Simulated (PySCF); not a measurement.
C₂HO₂ (SMILES O=[C]C=O), doublet, at a GFN2-xTB geometry. Base run: BLYP/6-31G** (PySCF).

Geometry (Å):
```xyz
5

C      0.3002     0.5765    -0.0032
C     -0.0462    -0.7410     0.0107
O      0.8166     1.6152    -0.0095
O     -1.1231    -1.3303    -0.0010
H      0.9277    -1.2920     0.0384
```
Charge 0, spin multiplicity 2.
Orbitals are unrestricted.
All else is at PySCF's defaults.
Base energy -227.13240 Eh.

Variants of this job, named by their change:

```json
[
 {"change": "base", "ΔE vs base (mEh)": "0.000", "grid points": "66208", "electrons on the grid": "29.00000"},
 {"change": "grids.radi_method = delley", "ΔE vs base (mEh)": "0.000", "grid points": "69448", "electrons on the grid": "29.00000"},
 {"change": "grids.radi_method = gauss_chebyshev", "ΔE vs base (mEh)": "0.000", "grid points": "64448", "electrons on the grid": "29.00000"},
 {"change": "grids.prune = dft.gen_grid.sg1_prune", "ΔE vs base (mEh)": "-0.004", "grid points": "29720", "electrons on the grid": "29.00001"},
 {"change": "grids.becke_scheme = stratmann", "ΔE vs base (mEh)": "0.002", "grid points": "66208", "electrons on the grid": "28.99999"},
 {"change": "grids.atom_grid = (150, 974)", "ΔE vs base (mEh)": "-0.001", "grid points": "394024", "electrons on the grid": "29.00000"},
 {"change": "grids.level = 1", "ΔE vs base (mEh)": "-0.007", "grid points": "23192", "electrons on the grid": "29.00002"},
 {"change": "grids.level = 0", "ΔE vs base (mEh)": "-44.880", "grid points": "4968", "electrons on the grid": "29.01530"},
 {"change": "grids.atom_grid = (50, 194)", "ΔE vs base (mEh)": "-0.004", "grid points": "32544", "electrons on the grid": "29.00001"},
 {"change": "grids.prune = dft.gen_grid.treutler_prune", "ΔE vs base (mEh)": "0.000", "grid points": "57928", "electrons on the grid": "29.00000"},
 {"change": "grids.radi_method = mura_knowles", "ΔE vs base (mEh)": "0.000", "grid points": "62536", "electrons on the grid": "29.00000"}
]
```

Open shells are given as the SCF converged; they aren't shown to be the lowest states, and a large step between rows can be another state.
